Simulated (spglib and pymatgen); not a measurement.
```cif
data_Se6Tb3Tl3
_chemical_formula_sum 'Tb3 Tl3 Se6'
_space_group_name_H-M_alt 'R-3m :H'
_space_group_IT_number 166
_space_group_name_Hall '-R 3 2"'
_cell_length_a 4.18259
_cell_length_b 4.18259
_cell_length_c 23.17723
_cell_angle_alpha 90.000
_cell_angle_beta 90.000
_cell_angle_gamma 120.000
loop_
_atom_site_label
_atom_site_type_symbol
_atom_site_symmetry_multiplicity
_atom_site_Wyckoff_symbol
_atom_site_fract_x
_atom_site_fract_y
_atom_site_fract_z
_atom_site_occupancy
Tb1 Tb 3 a 0.00000 0.00000 0.00000 1
Tl1 Tl 3 b 0.00000 0.00000 0.50000 1
Se1 Se 6 c 0.00000 0.00000 0.26501 1
```

Question: Do the factor-group analysis of the Γ-point phonons.

Answer: Point group -3m, 4 atoms in the primitive cell, 12 modes. Γ = A1g + Eg + 3A2u + 3Eu. Acoustic: A2u + Eu. IR active: 2A2u + 2Eu. Raman active: A1g + Eg. Silent: none. (Labels as in phonopy's character tables, standard setting.)

Coordinates from mp-569507 of the Materials Project (computed, not measured). (spglib and pymatgen; tolerance 0.01 Å.)
